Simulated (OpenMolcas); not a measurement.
System: [NiCl3]-, a model complex in vacuum: trigonal planar, Ni–Cl 2.17 Å; shape imposed, not necessarily the one it adopts.

Question: Predict the magnetic properties that state-averaged CASSCF(8,5) on the 3d orbitals, ANO-RCC-VDZP, scalar-relativistic DKH2, RICD integrals (OpenMolcas 26.06), spin-orbit RASSI and SINGLE_ANISO gives: g values of the lowest pair of states (non-Kramers) as a pseudospin 1/2, χT at 300 K, χT at 10 K, powder magnetisation at 2 K and 7 T.

Answer: 
| Property | Value |
|---|---|
| g values of the lowest pair of states (non-Kramers) as a pseudospin 1/2 | 0.00, 0.00, 9.49 |
| χT at 300 K | 3.36 cm³ K/mol |
| χT at 10 K | 2.84 cm³ K/mol |
| Powder magnetisation at 2 K and 7 T | 2.39 μB |

Ligand-to-metal charge-transfer configurations lie outside the minimal active space. The geometry is a model, so the numbers describe that model and not a measured compound. CASSCF on this space leaves out dynamic correlation.
